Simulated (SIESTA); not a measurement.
SIESTA 5.4.2, DFT, PBE, numerical atomic orbitals DZP, PseudoDojo PBE standard norm-conserving (rewritten from UPF to PSML): Cs4InSbCl12, atoms displaced (from the phase in space group 123, mp-1225983) (Cl12InSbCs4), 18 atoms. Basis and mesh were picked for this test and aren't claimed converged.

- cell: 7.68, 7.68, 10.67 Å; 90, 90, 90°
- distance to the nearest atom: 2.33 to 3.55 Å
- task: md
- k mesh: 4×4×2
- PAO.BasisSize: DZP
- PAO.EnergyShift: 0.01 Ry
- MeshCutoff: 300 Ry
- ElectronicTemperature: 300 K
- MaxSCFIterations: 200
- SCF.Mixer.Method: Pulay
- SCF.Mixer.History: 6
- SCF.DM.Tolerance: 0.0001
- Diag.ParallelOverK: true
- MD.TypeOfRun: Verlet
- MD.InitialTimeStep: 1
- MD.FinalTimeStep: 6
- MD.LengthTimeStep: 1 fs
- MD.InitialTemperature: 0 K
- SolutionMethod: diagon (default)
- Diag.Algorithm: Divide-and-Conquer (default)
- SCF.Mix: Hamiltonian (default)
- SCF.H.Tolerance: 0.001 eV (default)
- SCF.Mixer.Variant: stable (default)
- k-points: 23
- basis orbitals: 228
- electrons: 148
- real-space mesh: 80×80×120

One run each.

All on 2 ranks. Base settings, kept where nothing else is said: SCF.Mixer.Weight = 0.25, DM.History.Depth = 1 (default), DM.AllowReuse = true (default). The settings tried:
- SCF.Mixer.Weight = 0.4
- DM.History.Depth = 0
- the base settings
- DM.History.Depth = 2
- DM.History.Depth = 3
- DM.AllowReuse = false
- DM.History.Depth = 4

Task: Which settings need the fewest SCF iterations (all steps, the first included), which the most, and do any fail to converge?

Result: Fewest SCF iterations (all steps, the first included), with those close behind: DM.History.Depth = 2 (23); DM.History.Depth = 4 (24); DM.History.Depth = 3 (24). Most among those that reach the base run's result: DM.AllowReuse = false (60). All converged.

```csv
setting,"SCF iterations (all steps, the first included)",end
DM.History.Depth = 2,23,converged
DM.History.Depth = 4,24,converged
DM.History.Depth = 3,24,converged
SCF.Mixer.Weight = 0.4,29,converged
the base settings,30,converged
DM.History.Depth = 0,30,converged
DM.AllowReuse = false,60,converged
```
